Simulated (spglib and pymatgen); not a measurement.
## Cs2NiO2 structure problem

An unreduced description of a crystal follows.

```yaml
crystal:
  lattice:
    - [0.00000, 4.40428, 0.00000]
    - [-2.20214, -2.20214, 20.37435]
    - [2.20214, 2.20214, -6.79145]
  atoms:
    - { symbol: Cs, position: [0.94550, 0.02807, 0.38102] }
    - { symbol: Cs, position: [0.94550, 0.32965, 0.68260] }
    - { symbol: Ni, position: [0.94550, 0.67886, 0.03181] }
    - { symbol: O, position: [0.94550, 0.55451, 0.90746] }
    - { symbol: O, position: [0.94550, 0.80321, 0.15616] }
```

**Question.** Determine the space group and list the independent atoms.

**Answer.** Tetragonal, point group 4/mmm, Pearson symbol tI10; the primitive cell holds 5 atoms. Sites, in one of the equivalent choices of origin:

Space group I4/mmm (No. 139); a = b = 4.4043 Å, c = 13.5829 Å, α = β = γ = 90.00°

```json
[
 {"atom": "Cs", "site": "4e", "symmetry": "4mm", "x": "0.0000", "y": "0.0000", "z": "0.3492"},
 {"atom": "Ni", "site": "2a", "symmetry": "4/mmm", "x": "0.0000", "y": "0.0000", "z": "0.0000"},
 {"atom": "O", "site": "4e", "symmetry": "4mm", "x": "0.0000", "y": "0.0000", "z": "0.1243"}
]
```

Structure: Materials Project mp-755100, relaxed with DFT. By spglib and pymatgen, symprec 0.01 Å.
